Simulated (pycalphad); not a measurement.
CALPHAD calculation (pycalphad, COST 507 light-alloy database (1999)), 1 atm. These are 1990s assessments: newer ones move some temperatures and phases. Amounts are mole fractions of atoms.

Q: Give the equilibrium state of Cu-77.6Cr (at.%) at 1275 K.

A: bcc, fraction 0.775, with >99.99 Cr at.%; fcc, fraction 0.225, with 0.49 Cr at.%.

Q: Give the equilibrium state of Cu-77.6Cr (at.%) at 1950 K.

A: liquid, fraction 0.886, with 74.7 Cr at.%; bcc, fraction 0.114, with >99.99 Cr at.%.
